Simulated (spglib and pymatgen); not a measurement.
```
HfN
1.0
    3.13391     0.00000     0.00000
   -1.56696     2.71405     0.00000
    0.00000     0.00000     5.41677
Hf N
2 2
Cartesian
  1.56696   0.90468   4.06258
  0.00000   1.80936   1.35419
  0.00000   0.00000   0.00000
  0.00000   0.00000   2.70838
```

Question: Compute the reciprocal basis b1, b2, b3 (a_i·b_j = 2π δ_ij).

Answer: rows in 1/Å:
```
2.0049  1.1575  0.0000
0.0000  2.3151  0.0000
0.0000  0.0000  1.1600
```

Zone volume 5.384 Å⁻³.

Question: How many irreducible k-points remain of a Γ-centred 12×12×6 mesh, with time reversal?

Answer: 76 of 864.

Coordinates from mp-1096994 of the Materials Project (computed, not measured). By spglib and pymatgen, symprec 0.01 Å.
